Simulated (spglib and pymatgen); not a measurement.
```yaml
crystal:
  lattice:
    - [9.93436, 0.00000, 0.00000]
    - [-4.96718, 8.60341, 0.00000]
    - [0.00000, 0.00000, 5.83577]
  atoms:
    - { symbol: Ce, position: [0.86417, 0.24644, 0.75018] }
    - { symbol: Ce, position: [0.61773, 0.86417, 0.25018] }
    - { symbol: Ce, position: [0.75356, 0.61773, 0.75018] }
    - { symbol: Ce, position: [0.13583, 0.75356, 0.25018] }
    - { symbol: Ce, position: [0.38227, 0.13583, 0.75018] }
    - { symbol: Ce, position: [0.24644, 0.38227, 0.25018] }
    - { symbol: Be, position: [0.66667, 0.33333, 0.34003] }
    - { symbol: Be, position: [0.33333, 0.66667, 0.84003] }
    - { symbol: Cr, position: [0.00000, 0.00000, 0.98286] }
    - { symbol: Cr, position: [0.00000, 0.00000, 0.48286] }
    - { symbol: S, position: [0.91964, 0.14841, 0.23127] }
    - { symbol: S, position: [0.77123, 0.91964, 0.73127] }
    - { symbol: S, position: [0.85159, 0.77123, 0.23127] }
    - { symbol: S, position: [0.08036, 0.85159, 0.73127] }
    - { symbol: S, position: [0.22877, 0.08036, 0.23127] }
    - { symbol: S, position: [0.14841, 0.22877, 0.73127] }
    - { symbol: S, position: [0.59059, 0.10883, 0.47338] }
    - { symbol: S, position: [0.48176, 0.59059, 0.97338] }
    - { symbol: S, position: [0.89117, 0.48176, 0.47338] }
    - { symbol: S, position: [0.40941, 0.89117, 0.97338] }
    - { symbol: S, position: [0.51824, 0.40941, 0.47338] }
    - { symbol: S, position: [0.10883, 0.51824, 0.97338] }
    - { symbol: S, position: [0.66667, 0.33333, 0.98099] }
    - { symbol: S, position: [0.33333, 0.66667, 0.48099] }
```

Problem. Compute the reciprocal basis b1, b2, b3 (a_i·b_j = 2π δ_ij).

Solution. rows in 1/Å:
```
0.6325  0.3652  0.0000
0.0000  0.7303  0.0000
0.0000  0.0000  1.0767
```

Zone volume 0.4973 Å⁻³.

Problem. How many irreducible k-points remain of a Γ-centred 4×4×6 mesh, with time reversal?

Solution. 16 of 96.

Problem. Give a standard band path and its points in this reciprocal basis.

Solution. Several could match; the one computed here: the path of Hinuma et al. (seekpath, lattice type hP2): Γ–M, M–K, K–Γ, Γ–A, A–L, L–H, H–A, L–M, H–K.

```csv
point,k1,k2,k3
Γ,0.0000,0.0000,0.0000
M,0.5000,0.0000,0.0000
K,0.3333,0.3333,0.0000
A,0.0000,0.0000,0.5000
L,0.5000,0.0000,0.5000
H,0.3333,0.3333,0.5000
```

The structure is the DFT-relaxed one (GGA, GGA+U or r2SCAN) of Materials Project entry mp-1192206. (spglib and pymatgen; tolerance 0.01 Å.)
